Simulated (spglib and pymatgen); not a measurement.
```cif
data_Se6Sm3Tl3
_chemical_formula_sum 'Sm3 Tl3 Se6'
_space_group_name_H-M_alt 'R-3m :H'
_space_group_IT_number 166
_space_group_name_Hall '-R 3 2"'
_cell_length_a 4.25792
_cell_length_b 4.25792
_cell_length_c 23.16544
_cell_angle_alpha 90.000
_cell_angle_beta 90.000
_cell_angle_gamma 120.000
loop_
_atom_site_label
_atom_site_type_symbol
_atom_site_symmetry_multiplicity
_atom_site_Wyckoff_symbol
_atom_site_fract_x
_atom_site_fract_y
_atom_site_fract_z
_atom_site_occupancy
Sm1 Sm 3 a 0.00000 0.00000 0.00000 1
Tl1 Tl 3 b 0.00000 0.00000 0.50000 1
Se1 Se 6 c 0.00000 0.00000 0.26372 1
```

Q: What layers does a cut along (001) meet, and what is the surface unit cell?

A: Surface mesh 4.258 Å × 4.258 Å, angle 120.0°, area 15.70 Å². The stacking repeats (up to a lateral shift) every 7.722 Å. Layers (atoms within 0.1 Å grouped), per mesh:

```tsv
layer	height (Å)	atoms	formal charge	gap to next (Å)
1	0.00	Se	-2	1.61
2	1.61	Sm	+3	1.61
3	3.23	Se	-2	2.25
4	5.47	Tl	+1	2.25
```

With formal charges Sm +3, Tl +1, Se -2: every repeat unit of whole layers carries a dipole, Tasker type III (polar); the ideal cut needs charge compensation.

The structure is the DFT-relaxed one (GGA, GGA+U or r2SCAN) of Materials Project entry mp-999137. By spglib and pymatgen, symprec 0.01 Å.
